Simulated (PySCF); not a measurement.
Gas-phase reaction: HSiNH2 + 2 NH ⇌ 2 N + H3SiNH2

Method: PySCF energies (xtb for GFN2) plus ideal-gas RRHO corrections (1 bar). † marks an energy on the PBE0/def2-TZVP geometry and frequencies; other levels use their own. CCSD(T) freezes the core. Open shells (unrestricted): NH (multiplicity 3), N (multiplicity 4); the rest are closed-shell singlets. GFN2 has no spin-polarisation term. B3LYP is the form with VWN-RPA correlation. HSiNH2, H3SiNH2: computed as isolated molecules; such fragments, hydroxides, amides, oligomers or adducts are transient or little studied in the gas. CCSD(T) isn't extrapolated to the basis-set limit; its ΔH°(298 K) is 24.4 kJ in def2-SVP and 45.6 kJ in def2-TZVPP. The harmonic model lacks anharmonicity and excited electronic states, which grow with temperature; levels with a mode under 35 cm⁻¹ are left out. Internal rotation in HSiNH2, H3SiNH2 is treated as a harmonic vibration of one conformer, which makes the entropy rough.

ΔH° and ΔS° at 298 K: B3LYP/def2-TZVP† 109 kJ, -37 J/K; BLYP/def2-TZVP† 142 kJ, -37 J/K; CCSD(T)/def2-SVP† 24 kJ, -37 J/K; GFN2-xTB 293 kJ, -42 J/K; PBE0/def2-QZVP† 99 kJ, -37 J/K; PBE0/def2-TZVP 94 kJ, -37 J/K.

**Question.** With the heat capacities included, give log10 K (1 bar) at 600, 800, 1000, 1400, 1800 K from B3LYP/def2-TZVP†, BLYP/def2-TZVP†, CCSD(T)/def2-SVP†, GFN2-xTB, PBE0/def2-QZVP†, PBE0/def2-TZVP.

**Answer.** 
| T (K) | B3LYP/def2-TZVP† | BLYP/def2-TZVP† | CCSD(T)/def2-SVP† | GFN2-xTB | PBE0/def2-QZVP† | PBE0/def2-TZVP |
|---|---|---|---|---|---|---|
| 600 | -11.3 | -14.3 | -4.0 | -27.7 | -10.5 | -10.1 |
| 800 | -8.9 | -11.1 | -3.4 | -21.3 | -8.3 | -8.0 |
| 1000 | -7.4 | -9.2 | -3.0 | -17.4 | -6.9 | -6.7 |
| 1400 | -5.6 | -6.9 | -2.5 | -12.8 | -5.3 | -5.1 |
| 1800 | -4.6 | -5.6 | -2.1 | -10.3 | -4.3 | -4.2 |
